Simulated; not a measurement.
DFT, PBE, plane waves, the program's default PAW files: Pt(111) slab of 4 layers, 2x2, S adatom, atoms displaced (Pt16S), unrelaxed, 17 atoms. Basis and mesh were picked for this test and aren't claimed converged.

| Property | Result |
|---|---|
| cell | 5.55, 5.55, 18.40 Å; 90, 90, 60° |
| distance to the nearest atom | 1.99 to 2.74 Å |
| task | single point |
| k mesh | 6×6×1 |
| hamiltonian.xc | pbe |
| kind of files | paw |
| scf.occupations.method | fermi_dirac |
| scf.occupations.width | 0.05 eV |
| scf.initial_density.chi_scale | 0.1 |
| output.forces | true |
| binding of workers (--pin) | off |
| k-point pools (--kpoint-pools) | 1 |
| memory maximum (--max-ram) | 8GiB |
| accuracy | medium (default) |
| basis.precision | auto (default) |
| basis.xc_grid | 2 (default) |
| scf.eigensolver.kind | auto (default) |
| scf.convergence.dr2_threshold | 1e-07 (default) |
| scf.lower_state_search | light (default) |
| k-points after symmetry | 20 |
| bands at the start | 176 |
| electrons | 294 |
| plane waves at Γ | 9673 |
| cutoff (eV) | 420 |
| FFT grid | 40×40×125 |
| symmetry operations | 1 |

One run each.

All on 4 threads. Base settings, kept where nothing else is said: scf.mixing.algorithm = auto (default), scf.mixing.preconditioner = auto (default) (scf.mixing.beta not set). The settings tried:
- scf.mixing.algorithm = broyden, scf.mixing.preconditioner = kerker
- the base settings
- scf.mixing.algorithm = msr1
- scf.mixing.preconditioner = ldos
- scf.mixing.preconditioner = none
- scf.mixing.algorithm = anderson
- scf.mixing.algorithm = broyden, scf.mixing.beta = 0.1
- scf.mixing.algorithm = broyden
- scf.mixing.algorithm = broyden, scf.mixing.preconditioner = none
- scf.mixing.preconditioner = kerker
- scf.mixing.preconditioner = kerker_dos
- scf.mixing.preconditioner = local_kerker

Task: Which settings need the fewest SCF iterations, which the most, and do any fail to converge?

Result: Fewest SCF iterations: the base settings (14); scf.mixing.algorithm = msr1 (14); scf.mixing.algorithm = broyden (14); scf.mixing.algorithm = anderson (14); scf.mixing.preconditioner = ldos (14). Most among those that reach the base run's result: scf.mixing.preconditioner = kerker_dos (45); scf.mixing.algorithm = broyden, scf.mixing.preconditioner = kerker (43); scf.mixing.preconditioner = kerker (41). All converged. In the base run the program took: scf.mixing.algorithm MSR1, scf.mixing.preconditioner LDOS, scf.eigensolver.kind band_cg, --slots 4.

```json
[
 {"setting": "the base settings", "SCF iterations": "14", "applications of H to a band": "89705", "end": "converged"},
 {"setting": "scf.mixing.algorithm = msr1", "SCF iterations": "14", "applications of H to a band": "89705", "end": "converged"},
 {"setting": "scf.mixing.algorithm = broyden", "SCF iterations": "14", "applications of H to a band": "104970", "end": "converged"},
 {"setting": "scf.mixing.algorithm = anderson", "SCF iterations": "14", "applications of H to a band": "105917", "end": "converged"},
 {"setting": "scf.mixing.preconditioner = ldos", "SCF iterations": "14", "applications of H to a band": "89705", "end": "converged"},
 {"setting": "scf.mixing.preconditioner = local_kerker", "SCF iterations": "19", "applications of H to a band": "103984", "end": "converged"},
 {"setting": "scf.mixing.algorithm = broyden, scf.mixing.beta = 0.1", "SCF iterations": "27", "applications of H to a band": "151522", "end": "converged"},
 {"setting": "scf.mixing.preconditioner = none", "SCF iterations": "28", "applications of H to a band": "246734", "end": "converged"},
 {"setting": "scf.mixing.algorithm = broyden, scf.mixing.preconditioner = none", "SCF iterations": "33", "applications of H to a band": "267373", "end": "converged"},
 {"setting": "scf.mixing.preconditioner = kerker", "SCF iterations": "41", "applications of H to a band": "190540", "end": "converged"},
 {"setting": "scf.mixing.algorithm = broyden, scf.mixing.preconditioner = kerker", "SCF iterations": "43", "applications of H to a band": "207333", "end": "converged"},
 {"setting": "scf.mixing.preconditioner = kerker_dos", "SCF iterations": "45", "applications of H to a band": "199521", "end": "converged"}
]
```

11 planned settings were not run, for want of time.

Keys are those of the program.
